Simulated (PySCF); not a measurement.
SiBr3, SMILES Br[Si](Br)Br, multiplicity 2.

Geometry optimised at r2SCAN-D4/def2-SVP.

Two levels are set side by side: PBE/def2-TZVP (PySCF) and r2SCAN/def2-TZVP (PySCF). Same geometry, gas phase. Differences are taken from unrounded values.

```json
[
 {"quantity": "α-spin orbital gap (eV)", "r2SCAN": "4.48"},
 {"quantity": "β-spin orbital gap (eV)", "r2SCAN": "3.57"},
 {"quantity": "dipole moment (D)", "r2SCAN": "0.43"},
 {"quantity": "mean polarisability (bohr³)", "r2SCAN": "86.7"}
]
```

Problem. What does PBE give, and how far is it from r2SCAN? (Estimate from the structure and the level; the computed values follow.)

Solution. 
| quantity | PBE | PBE minus r2SCAN |
|---|---|---|
| α-spin orbital gap (eV) | 3.84 | -0.65 |
| β-spin orbital gap (eV) | 2.82 | -0.75 |
| dipole moment (D) | 0.33 | -0.10 |
| mean polarisability (bohr³) | 89.7 | 3.0 |

Rough cost on one machine, each run with all the roots and properties that it gave: r2SCAN against PBE within a factor of 2.
